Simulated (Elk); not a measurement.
**ZnFe3B: which magnetic order is lowest**

Does ZnFe3B prefer parallel or opposed moments, or none?

Program: Elk 11.2.3 (patched build). Level of theory: LDA (Perdew-Wang); all-electron APW+lo, Dirac cores, scalar-relativistic bands. Results are calculated unless marked as measured.

## 1. Starting point

It takes space group Pm-3m (No. 221, cubic). The conventional cell has a = 3.838 Å, b = 3.838 Å, c = 3.838 Å, α = 90.00°, β = 90.00°, γ = 90.00°. Nearest to Zn lie 12 Fe at 2.71 Å. Nearest to Fe lie 2 B at 1.92 Å and 8 Fe at 2.71 Å and 4 Zn at 2.71 Å. Nearest to B lie 6 Fe at 1.92 Å. invented: CdCo3N (Pm-3m) with Zn for Cd, Fe for Co, B for N. Farther neighbours are not listed.

As a file:

```cif
data_structure
_symmetry_space_group_name_H-M 'P 1'
_symmetry_Int_Tables_number 1
_cell_length_a 3.8384
_cell_length_b 3.8384
_cell_length_c 3.8384
_cell_angle_alpha 90.000
_cell_angle_beta 90.000
_cell_angle_gamma 90.000
_cell_volume 56.55
loop_
_atom_site_label
_atom_site_type_symbol
_atom_site_fract_x
_atom_site_fract_y
_atom_site_fract_z
_atom_site_occupancy
Zn1 Zn 0.00000 0.00000 0.00000 1
Fe2 Fe 0.00000 0.50000 0.50000 1
Fe3 Fe 0.50000 0.00000 0.50000 1
Fe4 Fe 0.50000 0.50000 0.00000 1
B5 B 0.50000 0.50000 0.50000 1
```

The cell is a made-up one and need not be a known phase.

## 2. Run 1 (ferro +++)

Parallel moments need no larger cell; this start tests for a ferromagnetic state only.

Moments are seeded by fields in the spheres (the last three columns under atoms), set against the wanted direction and reduced each loop.

The input, elk.in:

```
tasks
  0
  33
  73

xctype
  3

rgkmax
  7.0

nempty
  12

swidth
  0.005

reducebf
  0.5

epsengy
  1e-05

maxscl
  100

lmaxi
  3

spinpol
  .true.

sppath
  './'

avec
  7.25350019032 0.00000000000 0.00000000000
  0.00000000000 7.25350019032 0.00000000000
  0.00000000000 0.00000000000 7.25350019032

atoms
  3
  'Zn.in'
  1
  0.0000000000 0.0000000000 0.0000000000   0.000000 0.000000 0.000000
  'Fe.in'
  3
  0.0000000000 0.5000000000 0.5000000000   0.000000 0.000000 -0.210000
  0.5000000000 0.0000000000 0.5000000000   0.000000 0.000000 -0.210000
  0.5000000000 0.5000000000 0.0000000000   0.000000 0.000000 -0.210000
  'B.in'
  1
  0.5000000000 0.5000000000 0.5000000000   0.000000 0.000000 0.000000

ngridk
  6 6 6

plot3d
  0 0 0
  1 0 0
  0 1 0
  0 0 1
  20 20 20
```

The run is started by

```
> OMP_NUM_THREADS=4 elk
```

Numbers of over 12 decimals in the logs are rounded to 6 here.

The log of the run:

```text
Warning(gndstate): core states of species 3 leak from the muffin-tin :   0.4824988424E-03

--- INFO.OUT ---
┌─────────────────────────┐
│ Elk code version 11.2.3 │
└─────────────────────────┘

All units are atomic (Hartree, Bohr, etc.)

┌─────────────────────────────────────────────────┐
│ Ground-state run starting from atomic densities │
└─────────────────────────────────────────────────┘

Lattice vectors :
   7.253500190       0.000000000       0.000000000
   0.000000000       7.253500190       0.000000000
   0.000000000       0.000000000       7.253500190

Reciprocal lattice vectors :
  0.8662280475       0.000000000       0.000000000
   0.000000000      0.8662280475       0.000000000
   0.000000000       0.000000000      0.8662280475

Unit cell volume      :    381.6303278
Brillouin zone volume :   0.6499751078

Muffin-tin inner radius fraction :   0.1000000000E-01

Nuclei treated as point charges

Species : 1 (Zn)
 parameters loaded from : Zn.in
 name : zinc
 nuclear charge    :   -30.00000000
 electronic charge :    30.00000000
 atomic mass :    119233.3130
 muffin-tin radius :    2.400000000
 number of radial points in muffin-tin :    497
 inner part over the whole radius :   0.9843840322E-02
 number on inner part of muffin-tin    :    351
 approximate nuclear radius :   0.7484757725E-04
 number of mesh points to nuclear radius :    169
 atomic positions (lattice), magnetic fields (Cartesian) :
  1 :   0.00000000  0.00000000  0.00000000    0.00000000  0.00000000  0.00000000

Species : 2 (Fe)
 parameters loaded from : Fe.in
 name : iron
 nuclear charge    :   -26.00000000
 electronic charge :    26.00000000
 atomic mass :    101799.2075
 muffin-tin radius :    2.043857197
 number of radial points in muffin-tin :    497
 inner part over the whole radius :   0.9902878803E-02
 number on inner part of muffin-tin    :    349
 approximate nuclear radius :   0.7160107270E-04
 number of mesh points to nuclear radius :    168
 atomic positions (lattice), magnetic fields (Cartesian) :
  1 :   0.00000000  0.50000000  0.50000000    0.00000000  0.00000000 -0.21000000
  2 :   0.50000000  0.00000000  0.50000000    0.00000000  0.00000000 -0.21000000
  3 :   0.50000000  0.50000000  0.00000000    0.00000000  0.00000000 -0.21000000

Species : 3 (B)
 parameters loaded from : B.in
 name : boron
 nuclear charge    :   -5.000000000
 electronic charge :    5.000000000
 atomic mass :    19707.24742
 muffin-tin radius :    1.532892898
 number of radial points in muffin-tin :    297
 inner part over the whole radius :   0.9982368381E-02
 number on inner part of muffin-tin    :    202
 approximate nuclear radius :   0.4534157419E-04
 number of mesh points to nuclear radius :     82
 atomic positions (lattice), magnetic fields (Cartesian) :
  1 :   0.50000000  0.50000000  0.50000000    0.00000000  0.00000000  0.00000000

Total number of atoms per unit cell :    5
Total muffin-tin volume :    180.2841302
 ratio of muffin-tin to unit cell volume :   0.4724051448

Spin treatment :
 spin-polarised
 global magnetic field (Cartesian) :    0.000000000       0.000000000       0.000000000
 collinear magnetisation in z-direction

Number of Bravais lattice symmetries :   48
Number of crystal symmetries         :   48
Crystal has inversion symmetry
Real symmetric eigensolver will be used

k-point grid :      6     6     6
k-point offset :    0.000000000       0.000000000       0.000000000
k-point set is reduced with full crystal symmetry group
Total number of k-points :       20

Muffin-tin radius times maximum |G+k| :    7.000000000
 using average radius
Maximum |G+k| for APW functions       :    3.477581945
Maximum (1/2)|G+k|²                   :    6.046788094
Maximum |G| for potential and density :    12.00000000
Constant for pseudocharge density :    7
 order of it for each species :   14  14  14
 order of it for pair densities of each species (exact exchange by exxq0 0: 14) :   14  10   4
Radial integration step length :    1

G-vector grid sizes :     28    28    28
Number of G-vectors :    11067

Maximum angular momentum used for
 APW functions            :    8
 outer part of muffin-tin :    6
 inner part of muffin-tin :    3

Total nuclear charge    :   -113.0000000
Total core charge       :    44.00000000
Total valence charge    :    69.00000000
Total excess charge     :    0.000000000
Total electronic charge :    113.0000000

Effective Wigner radius, rₛ :   0.9307333501

Number of empty states         :     60
Total number of valence states :    190
Total number of core states    :     44

Third-order local-orbitals added for an l without core states : T
Total number of local-orbitals :     98

Exchange-correlation functional :      3     0     0
 Perdew-Wang/Ceperley-Alder, Phys. Rev. B 45, 13244 (1992)
 gradient requirement :    0
 local density approximation (LDA)

Smearing type :    3
 Fermi-Dirac
Smearing width :   0.5000000000E-02
Effective electronic temperature (K) :    1578.875124

Mixing type :    3
 Broyden mixing, J. Phys. A: Math. Gen. 17, L317 (1984)

Kohn-Sham potential initialised from atomic data

┌──────────────────────────────┐
│ Self-consistent loop started │
└──────────────────────────────┘

┌─────────────────┐
│ Loop number : 1 │
└─────────────────┘

Energies :
 Fermi                       :     0.208145
 sum of occupied eigenvalues :     -3247.5061681337
 electron kinetic            :      5699.5715140794
 core electron kinetic       :      5070.9658966547
 Coulomb                     :     -11096.934473635
 Coulomb potential           :     -8648.6428662178
 nuclear-nuclear             :     -950.08308526758
 electron-nuclear            :     -11675.659031216
 Hartree                     :      1528.8076428481
 Madelung                    :     -6772.6130405265
 xc potential                :     -298.07529582557
 xc effective B-field        :    -0.315753
 external B-field            :      0.000000
 exchange                    :     -223.46436470985
 correlation                 :     -9.649749
 electron entropic           :    -0.13066206858738E-01
 total energy                :     -5630.4901394071
 (external B-field energy excluded from total)

Density of states at Fermi energy :    166.9322584
 (states/Hartree/unit cell)

Estimated indirect band gap :   0.1772217279E-03
 from k-point 19 to k-point 14
Estimated direct band gap   :   0.8713699063E-03
 at k-point 14

Charges :
 core                        :    44.00000000
 valence                     :    69.00000000
 interstitial                :    7.729328223
 muffin-tins (core leakage)
  species : 1 (Zn)
   atom 1                    :    28.34317853     (  0.8935717204E-04)
  species : 2 (Fe)
[...]
atom 2                    :    2.300829272
   atom 3                    :    2.300829272
  species : 3 (B)
   atom 1                    :  -0.5856083313E-01
 total in muffin-tins        :    6.883342473
 total moment                :    6.938537680

┌─────────────────┐
│ Loop number : 2 │
└─────────────────┘

Energies :
 Fermi                       :     0.209084
 sum of occupied eigenvalues :     -3247.5845943479
 electron kinetic            :      5699.9220367571
 core electron kinetic       :      5070.8473478060
 Coulomb                     :     -11097.515060240
 Coulomb potential           :     -8648.3541051802
 nuclear-nuclear             :     -950.08308526758
 electron-nuclear            :     -11677.102020537
 Hartree                     :      1529.6700455645
 Madelung                    :     -6773.3380076500
 xc potential                :     -298.79567831596
 xc effective B-field        :    -0.313815
 external B-field            :      0.000000
 exchange                    :     -223.50479977243
 correlation                 :     -9.650818
 electron entropic           :    -0.12984589547666E-01
 total energy                :     -5630.7616261873
 (external B-field energy excluded from total)

Density of states at Fermi energy :    165.9494380
 (states/Hartree/unit cell)

Estimated indirect band gap :   0.4512125367E-03
 from k-point 14 to k-point 16
Estimated direct band gap   :   0.3051975442E-02
 at k-point 7

Charges :
 core                        :    44.00000000
 valence                     :    69.00000000
 interstitial                :    7.723438867
 muffin-tins (core leakage)
  species : 1 (Zn)
   atom 1                    :    28.38257257     (  0.8888221565E-04)
  species : 2 (Fe)
   atom 1                    :    24.21402633     ( -0.3467404316E-05)
   atom 2                    :    24.21402633     ( -0.3467404316E-05)
   atom 3                    :    24.21402633     ( -0.3467404316E-05)
  species : 3 (B)
   atom 1                    :    4.251909587     (  0.4797256752E-03)
 total in muffin-tins        :    105.2765611
 total calculated charge     :    112.9992060
 total charge                :    113.0000000
 error                       :   0.7940334774E-03

Moments :
 interstitial                :   0.5157233678E-01
 muffin-tins
  species : 1 (Zn)
   atom 1                    :   0.2612055470E-01
  species : 2 (Fe)
   atom 1                    :    2.293441766
   atom 2                    :    2.293441766
   atom 3                    :    2.293441766
  species : 3 (B)
   atom 1                    :  -0.6189829708E-01
 total in muffin-tins        :    6.844547557
 total moment                :    6.896119893

RMS change in Kohn-Sham potential (target) :   0.4837465559     (  0.1000000000E-05)
Absolute change in total energy (target)   :   0.2714867803     (  0.1000000000E-04)

[... loops 3 to 19 left out ...]

┌──────────────────┐
│ Loop number : 20 │
└──────────────────┘

Energies :
 Fermi                       :     0.302017
 sum of occupied eigenvalues :     -3241.0904096872
 electron kinetic            :      5711.2941173221
 core electron kinetic       :      5071.7228810837
 Coulomb                     :     -11107.262622616
 Coulomb potential           :     -8642.8929235668
 nuclear-nuclear             :     -950.08308526758
 electron-nuclear            :     -11702.035032906
 Hartree                     :      1544.8554955580
 Madelung                    :     -6785.8161608321
 xc potential                :     -309.30731698646
 xc effective B-field        :    -0.184290
 external B-field            :      0.000000
 exchange                    :     -224.13193586790
 correlation                 :     -9.675706
 electron entropic           :    -0.10235645658218E-01
 total energy                :     -5629.7863832954
 (external B-field energy excluded from total)

Density of states at Fermi energy :    121.2504416
 (states/Hartree/unit cell)

Estimated indirect band gap :   0.1156402524E-02
 from k-point 13 to k-point 19
Estimated direct band gap   :   0.8378047366E-02
 at k-point 6

Charges :
 core                        :    44.00000000
 valence                     :    69.00000000
 interstitial                :    7.624295047
 muffin-tins (core leakage)
  species : 1 (Zn)
   atom 1                    :    28.99567577     (  0.8105616567E-04)
  species : 2 (Fe)
   atom 1                    :    24.26911977     ( -0.3467407103E-05)
   atom 2                    :    24.26911977     ( -0.3467407103E-05)
   atom 3                    :    24.26911977     ( -0.3467407103E-05)
  species : 3 (B)
   atom 1                    :    3.572669869     (  0.4824989434E-03)
 total in muffin-tins        :    105.3757050
 total calculated charge     :    112.9992114
 total charge                :    113.0000000
 error                       :   0.7886448455E-03

Moments :
 interstitial                :  -0.2817296593E-02
 muffin-tins
  species : 1 (Zn)
   atom 1                    :  -0.6116124598E-01
  species : 2 (Fe)
   atom 1                    :    1.748361503
   atom 2                    :    1.748361503
   atom 3                    :    1.748361503
  species : 3 (B)
   atom 1                    :  -0.9527535804E-01
 total in muffin-tins        :    5.088647904
 total moment                :    5.085830607

RMS change in Kohn-Sham potential (target) :   0.4318795973E-06 (  0.1000000000E-05)
Absolute change in total energy (target)   :   0.1338241418E-05 (  0.1000000000E-04)

Convergence targets achieved

┌──────────────────┐
│ Loop number : 21 │
└──────────────────┘

Energies :
 Fermi                       :     0.302017
 sum of occupied eigenvalues :     -3241.0904152985
 electron kinetic            :      5711.2941319799
 core electron kinetic       :      5071.7228770315
 Coulomb                     :     -11107.262644322
 Coulomb potential           :     -8642.8929169895
 nuclear-nuclear             :     -950.08308526758
 electron-nuclear            :     -11702.035083030
 Hartree                     :      1544.8555239762
 Madelung                    :     -6785.8161858270
 xc potential                :     -309.30733919299
 xc effective B-field        :    -0.184291
 external B-field            :      0.000000
 exchange                    :     -224.13193842118
 correlation                 :     -9.675706
 electron entropic           :    -0.10235615278938E-01
 total energy                :     -5629.7863928118
 (external B-field energy excluded from total)

Density of states at Fermi energy :    121.2501489
 (states/Hartree/unit cell)

Estimated indirect band gap :   0.1155930962E-02
 from k-point 13 to k-point 19
Estimated direct band gap   :   0.8378064872E-02
 at k-point 6

Charges :
 core                        :    44.00000000
 valence                     :    69.00000000
 interstitial                :    7.624294057
 muffin-tins (core leakage)
  species : 1 (Zn)
   atom 1                    :    28.99567574     (  0.8105616971E-04)
  species : 2 (Fe)
   atom 1                    :    24.26912016     ( -0.3467407664E-05)
   atom 2                    :    24.26912016     ( -0.3467407664E-05)
   atom 3                    :    24.26912016     ( -0.3467407664E-05)
  species : 3 (B)
   atom 1                    :    3.572669715     (  0.4824988424E-03)
 total in muffin-tins        :    105.3757059
 total calculated charge     :    112.9992114
 total charge                :    113.0000000
 error                       :   0.7886447790E-03

Moments :
 interstitial                :  -0.2819398484E-02
 muffin-tins
  species : 1 (Zn)
   atom 1                    :  -0.6116119920E-01
  species : 2 (Fe)
   atom 1                    :    1.748367717
   atom 2                    :    1.748367717
   atom 3                    :    1.748367717
  species : 3 (B)
   atom 1                    :  -0.9527909253E-01
 total in muffin-tins        :    5.088662860
 total moment                :    5.085843462

┌──────────────────────────────┐
│ Self-consistent loop stopped │
└──────────────────────────────┘

Warning : core states of species 3 leak from the muffin-tin :   0.4824988424E-03

Wrote STATE.OUT
```

Wall time 83 s (4 threads of Arm Neoverse V1, shared host); peak memory 0.32 GiB.

Spin moment in the muffin-tin sphere by atom:

| atom | spin moment in the muffin-tin sphere (μB) |
| --- | --- |
| Zn1 | -0.06 |
| Fe2 | 1.75 |
| Fe3 | 1.75 |
| Fe4 | 1.75 |
| B5 | -0.10 |

This step gave:

```
density of states at the Fermi level : 4.456 states/eV/cell
moment between the spheres           : 0 μB
magnetization                        : 5.086 μB
final state                          : ferromagnetic
```

After 21 cycles the largest moment stands at 1.75 μB.

(Continued in part 2 of 2.)

[Logs and program files are shortened in this print: banners, set-up blocks, solver, clock and traceback lines can be left out without a mark of their own.]

[Logs are printed without paths, hosts, clocks, repeated set-up lines and the standing remarks that a program may print on its own settings, such as how far it seeks lower states.]

[Hosts, paths, dates, database ids (printed as entryN), source tags and the programs' standing remarks are cut or masked in the printed files.]

[Where a cell is said to come from a database of computed structures, the database is the Materials Project.]
